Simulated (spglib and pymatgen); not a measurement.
A powder of Zn2In2S5 is trigonal.

Simulated powder pattern, Cu Kα, λ = 1.54184 Å (kinematic, ideal powder, no thermal factors, no anomalous dispersion; the 18 strongest lines at most, above 1 %, up to 2θ = 90°):

```csv
2θ (°),I/Imax (%)
5.65,13
11.32,21
22.75,65
26.31,30
26.52,31
27.34,13
27.94,100
32.55,46
36.33,13
40.66,14
42.20,45
46.30,69
50.55,38
52.19,40
54.94,15
64.43,12
70.96,13
89.01,15
```

### Question
What lattice and cell parameters give these lines?

### Answer
Centring R, a = 3.922 Å, b = 3.922 Å, c = 46.897 Å, α = 90.00°, β = 90.00°, γ = 120.00°. Lines: 5.65° (0003), 11.32° (0006), 22.75° (0 0 0 12), 26.31° (1 0 -1 1), 26.52° (0 1 -1 2), 27.34° (1 0 -1 4), 27.94° (0 1 -1 5), 32.55° (1 0 -1 10), 36.33° (1 0 -1 13), 40.66° (1 0 -1 16), 42.20° (0 1 -1 17), 46.30° (1 1 -2 0), 50.55° (1 0 -1 22), 52.19° (1 1 -2 12), 54.94° (2 0 -2 5), 64.43° (2 0 -2 17), 70.96° (0 2 -2 22), 89.01° (2 1 -3 22). The structure behind the pattern has space group R3m, hexagonal axes (No. 160); the lines alone need not fix it.

The structure is the DFT-relaxed one (GGA, GGA+U or r2SCAN) of Materials Project entry mp-542644. Analysis: spglib and pymatgen, 0.01 Å.
